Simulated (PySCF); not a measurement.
Gas-phase reaction: Ba + HBr → BaBr + H

Method: PySCF energies plus ideal-gas RRHO corrections (1 bar). 'Table' is the NASA 1993 thermochemical table (part measured, part estimated). † marks an energy on the PBE0/def2-TZVP geometry and frequencies; other levels use their own. MP2 and CCSD(T) freeze the core. Open shells (unrestricted): BaBr (multiplicity 2), H (multiplicity 2); the rest are closed-shell singlets. Ba: scalar-relativistic def2 core potential, no spin-orbit coupling. Br: all electrons, no relativistic terms. MP2 isn't extrapolated to the basis-set limit; its ΔH°(298 K) is -23.4 kJ in def2-SVP and -33.6 kJ in def2-TZVPP. CCSD(T) isn't extrapolated to the basis-set limit; its ΔH°(298 K) is 3.3 kJ in def2-SVP and -11.4 kJ in def2-TZVPP. The harmonic model lacks anharmonicity and excited electronic states, which grow with temperature; levels with a mode under 35 cm⁻¹ are left out. The table's entry may be an old estimate for BaBr (not checked at source).

```tsv
level	ΔH°(298 K), kJ	minus table	ΔG°(1800 K), kJ
table	-35.2	-	-76.7
CCSD(T)/def2-TZVPP†	-11.4	23.8	-52.6
MP2/def2-SVP†	-23.4	11.8	-64.6
PBE/def2-TZVP†	-33.3	1.9	-74.5
PBE0/def2-QZVP†	-41.8	-6.6	-83.0
PBE0/def2-TZVP	-39.8	-4.6	-81.0
ωB97X-V/def2-TZVP†	-34.8	0.4	-76.0
```
